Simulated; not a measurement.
Output of an unnamed-code run (abridged):

```
WARN the atoms were moved onto the symmetric positions of the space group found under crystal.symmetry.tolerance 1.0e-5 (fractional …
WARN dft: RAYON_NUM_THREADS=1 ignored (pool sized by the plan → 1); use --threads N
Pseudopotentials: kind: paw
Pseudopotential: Cd, paw, valence charge 20
Pseudopotential: F, paw, valence charge 7
Crystal: 3 atoms, lattice volume = 38.796 Å³
Basis set: ecut = 420 eV, 749 PW (Γ), exchange–correlation on 54×54×54 points (8 copies of the dense FFT grid, shifted against one another)
Bands: 21, of which v1, the nominal top of the filled ones, is band 17 counted from 1 (16 counted from 0)
Symmetry: 8 space group operations
Space group: I4mm (ITA 107), of the structure as read, at distance tolerance 3.4e-5 Å
k-points: 59 of 512 (time reversal used)
PAW frozen core: Cd, regenerated for the run's functional, and the local potential with it
PAW frozen core: F, regenerated for the run's functional, and the local potential with it
Initial density: superposition of atomic densities (chi_scale 0.1, normalization cell, long waves kept (reshape's long-wave potential 0.00 eV rms))
Initial wavefunctions: pseudopotential atomic-orbital guess
Eigensolver: davidson
Functional: x = pbesol(κ = 0.804, μ = 0.12345679012345678), c = pbesol(β = 0.046)
SCF iter   1: F=—  HF=-9791.460108 eV  |F-HF|=—  |Δ(HF+E_count)|=         —  Δρ=2.26e-1  dr2=1.70e1  ethr=3.10e-3  ⟨swp⟩=5.0  Hψ=5519  notcnv=0
all-band conjugate gradients solve this SCF's bands
preconditioner: auto → none
SCF iter   2: F=—  HF=-9787.483931 eV  |F-HF|=—  |Δ(HF+E_count)|=    3.98e0  Δρ=1.46e-1  dr2=5.12e0  ethr=3.10e-3  ⟨swp⟩=3.9  Hψ=3676  notcnv=0
SCF iter   3: F=—  HF=-9785.923247 eV  |F-HF|=—  |Δ(HF+E_count)|=    1.56e0  Δρ=2.10e-2  dr2=8.14e-2  ethr=3.10e-3  ⟨swp⟩=3.0  Hψ=2840  notcnv=0
SCF iter   4: F=—  HF=-9785.927427 eV  |F-HF|=—  |Δ(HF+E_count)|=   4.18e-3  Δρ=5.53e-3  dr2=3.75e-3  ethr=2.39e-4  ⟨swp⟩=3.0  Hψ=2891  notcnv=0
SCF iter   5: F=—  HF=-9785.930830 eV  |F-HF|=—  |Δ(HF+E_count)|=   3.40e-3  Δρ=7.52e-4  dr2=1.67e-4  ethr=1.10e-5  ⟨swp⟩=2.0  Hψ=2459  notcnv=0
SCF iter   6: F=—  HF=-9785.930898 eV  |F-HF|=—  |Δ(HF+E_count)|=   6.81e-5  Δρ=4.31e-4  dr2=5.05e-5  ethr=4.92e-7  ⟨swp⟩=2.1  Hψ=2057  notcnv=0
SCF iter   7: F=—  HF=-9785.930910 eV  |F-HF|=—  |Δ(HF+E_count)|=   1.20e-5  Δρ=1.03e-4  dr2=3.23e-6  ethr=1.49e-7  ⟨swp⟩=2.8  Hψ=2092  notcnv=0
SCF iter   8: F=-9785.930910 eV  HF=-9785.930910 eV  |F-HF|=5.23e-8  |Δ(HF+E_count)|=   8.67e-7  Δρ=1.54e-5  dr2=7.51e-8  ethr=2.94e-10  ⟨swp⟩=3.5  Hψ=5943  notcnv=0
SCF 1 converged in 8 iterations: F = -9785.930910 eV  dr2 = 7.51e-8
SCF converged after 8 iterations
Free energy (F): -9785.930910 eV
Harris-Foulkes:  -9785.930910 eV  (|F-HF|=5.23e-8)
Internal energy: -9785.930910 eV  (E = F + TS)
E sigma→0 (E₀):  -9785.930910 eV
Fermi energy:    7.920333 eV
--- Per-component energies (eV) ---
  E_band       = -480.551580
  E_kinetic    = 834.647741
  E_local      = -4249.275139  (includes V_loc(G=0)·N_el)
  E_nonlocal   = 302.158512
  E_hartree    = 1864.133860
  E_xc         = -305.868181
  E_vxc        = -389.739282  (∫ρ·V_xc dr)
  E_paw        = -4428.839475  (= ΣΔE_a)
  E_vpaw       = -706.626066  (= ΣTr[D̂ρ^β])
  E_aug_tail   = 0.001856  (compensation charges beyond the density's cutoff)
  E_ewald      = -3803.316930
  E_core_change = 0.426846  (= ΣΔE_core)
  E_smearing   = -0.000000  (= −TS)
  E_closure    = -0.000000  (closes the sum)
  Σ components = -9785.930910   (vs F -9785.930910, Δ=0.00e0)
--- Forces (eV/Å), atoms counted from 1 ---
  atom   1  Cd    -0.00000000     0.00000000    -0.25100281
  atom   2  F      0.00000000     0.00000000     0.12524714
  atom   3  F     -0.00000000    -0.00000000     0.12524714
  max |Σ_I F_I| component: 5.09e-4 eV/Å
--- Stress (GPa, compression-positive) ---
        0.795157       0.000000       0.000000
        0.000000       0.795157       0.000000
        0.000000       0.000000       0.693851
  P = ⅓ Tr σ = 0.7614 GPa (7.614 kbar)
  The stress holds the Pulay correction. Without it, at fixed plane waves, as pw.x and ABINIT print it: P = 0.3361 GPa
--- Band table (eV; the first three rows and the last of 59) ---
  k-point 0: bands = ["-91.8231", "-52.9549", "-52.9536", "-52.9536", "-14.3378", "-13.1857", "0.7683", "0.7683", "0.7745", "2.0502", "2.0571", "5.3986", "5.3986", "5.4091", "5.9394", "5.9394", "5.9429", "9.3807", "18.9622", "18.9704", "18.9704"]
  k-point 1: bands = ["-91.8231", "-52.9550", "-52.9539", "-52.9537", "-14.2858", "-13.2318", "0.8250", "0.8294", "0.9504", "2.0311", "2.0372", "4.9177", "5.2975", "5.3035", "5.8111", "5.9455", "5.9568", "9.9745", "18.2466", "19.2060", "19.2062"]
  k-point 2: bands = ["-91.8230", "-52.9557", "-52.9543", "-52.9538", "-14.1444", "-13.3565", "0.9687", "0.9710", "1.4110", "2.0153", "2.0191", "4.1647", "5.0130", "5.0140", "5.2751", "5.9765", "5.9817", "11.2977", "17.0753", "19.8164", "19.8166"]
  k-point 58: bands = ["-91.8230", "-52.9575", "-52.9546", "-52.9546", "-13.8458", "-13.5724", "0.9585", "1.7695", "1.7695", "2.1790", "2.3502", "3.3071", "3.3746", "3.3746", "5.8872", "6.3262", "6.3262", "14.3848", "15.9545", "18.1413", "20.6059"]
```

The structure:

```
CELL_PARAMETERS angstrom
      0.00000     2.68691     2.68691
      2.68691     0.00000     2.68691
      2.68691     2.68691     0.00000
ATOMIC_POSITIONS crystal
  Cd 0.00930 0.00930 0.99070
  F  0.25000 0.25000 0.25000
  F  0.75000 0.75000 0.75000
```

Problem. What input produced this log?

Solution. Other spellings and defaults could give the same log, and not every line can be read from it. The input that was run (DFT, PBEsol, plane waves, PAW files made with PBE):

Input for the unnamed code:
```yaml
crystal:
  lattice:
    - [0.000000, 2.686915, 2.686915]
    - [2.686915, 0.000000, 2.686915]
    - [2.686915, 2.686915, 0.000000]
  atoms:
    - { symbol: Cd, position_ang: [-0.000000, -0.000000, 0.049998] }
    - { symbol: F, position_ang: [1.343457, 1.343457, 1.343457] }
    - { symbol: F, position_ang: [4.030373, 4.030373, 4.030373] }
basis:
  ecutwfc: 420.0
kpoints:
  mp_grid: { grid: [8, 8, 8] }
hamiltonian:
  xc: pbesol
  pseudopotentials: { paw: { folder: ./paw }, kind: paw }
scf:
  occupations: { method: fermi_dirac, width: 0.02 }
output:
  forces: true
  eigenvalues: true
  stress: true
```

The starting cell has typed, rounded lattice constants, without a prior relaxation at this level. Its lattice was rescaled by up to half a per cent. One atom was moved a little off its site on purpose. The unnamed code's pressure includes its estimate of the finite-basis (Pulay) stress.

The unnamed code is a program for electronic structure.
